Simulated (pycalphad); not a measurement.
Computed with pycalphad from the COST 507 light-alloy database (1999), at 1 atm. The database dates from 1999; later assessments differ in places, in temperatures and in the compounds included. Phase fractions are per mole of atoms. Diffusion is slow at the low end, where real alloys seldom reach equilibrium.

### Question
Give the equilibrium state of Ti-8.152Mo (wt.%) at 900 K.

### Answer
hcp, fraction 0.746, with 0.86 Mo wt.%; bcc, fraction 0.254, with 26.8 Mo wt.%.
